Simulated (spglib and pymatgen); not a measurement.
Space group I4₁md (No. 109); a = b = 4.0392 Å, c = 13.8976 Å, α = β = γ = 90.00°

```csv
atom,site,symmetry,x,y,z
Ce,4a,2mm.,0.0000,0.0000,0.2510
Si,4a,2mm.,0.0000,0.0000,0.8318
Ni,4a,2mm.,0.0000,0.0000,0.6632
```

In the conventional cell, repeated periodically, the Si atom at (0.0000, 0.0000, 0.8318) of the first cell is removed; no atom relaxes.

Q: Which space group has the crystal after this change?

A: Orthorhombic, point group mm2 (order 4, from 8), Pearson symbol oP11. Geometry alone; nothing is said of energy. Sites in one of the equivalent settings:

Space group Pmm2 (No. 25); a = b = 4.0392 Å, c = 13.8976 Å, α = β = γ = 90.00°

```
atom  site  symmetry       x       y       z
----  ----  --------  ------  ------  ------
Ce      1d       mm2  0.5000  0.5000  0.7510
Ce      1c       mm2  0.5000  0.0000  0.0010
Si      1b       mm2  0.0000  0.5000  0.0818
Ni      1b       mm2  0.0000  0.5000  0.9132
Ni      1d       mm2  0.5000  0.5000  0.1632
Ce      1a       mm2  0.0000  0.0000  0.2510
Ce      1b       mm2  0.0000  0.5000  0.5010
Si      1d       mm2  0.5000  0.5000  0.3318
Si      1c       mm2  0.5000  0.0000  0.5818
Ni      1c       mm2  0.5000  0.0000  0.4132
Ni      1a       mm2  0.0000  0.0000  0.6632
```

The structure is the DFT-relaxed one (GGA, GGA+U or r2SCAN) of Materials Project entry mp-20710. Analysis: spglib and pymatgen, 0.01 Å.
